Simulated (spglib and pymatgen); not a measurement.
Space group P6₃/mmc (No. 194); a = 3.5911 Å, b = 3.5911 Å, c = 13.6986 Å, α = 90.00°, β = 90.00°, γ = 120.00°

| atom | site | symmetry | x | y | z |
|---|---|---|---|---|---|
| Cs | 2d | -6m2 | 0.6667 | 0.3333 | 0.2500 |
| Gd | 2a | -3m. | 0.0000 | 0.0000 | 0.0000 |
| O | 4f | 3m. | 0.3333 | 0.6667 | 0.0834 |

Problem. Expand the sites to the full conventional cell.

Solution. 8 atoms, in fractional coordinates:

```json
[
 {"atom": "Cs", "x": "0.3333", "y": "0.6667", "z": "0.7500"},
 {"atom": "Cs", "x": "0.6667", "y": "0.3333", "z": "0.2500"},
 {"atom": "Gd", "x": "0.0000", "y": "0.0000", "z": "0.0000"},
 {"atom": "Gd", "x": "0.0000", "y": "0.0000", "z": "0.5000"},
 {"atom": "O", "x": "0.3333", "y": "0.6667", "z": "0.0833"},
 {"atom": "O", "x": "0.3333", "y": "0.6667", "z": "0.4167"},
 {"atom": "O", "x": "0.6667", "y": "0.3333", "z": "0.5833"},
 {"atom": "O", "x": "0.6667", "y": "0.3333", "z": "0.9167"}
]
```

The structure is the DFT-relaxed one (GGA, GGA+U or r2SCAN) of Materials Project entry mp-755651. Worked out with spglib and pymatgen to 0.01 Å.
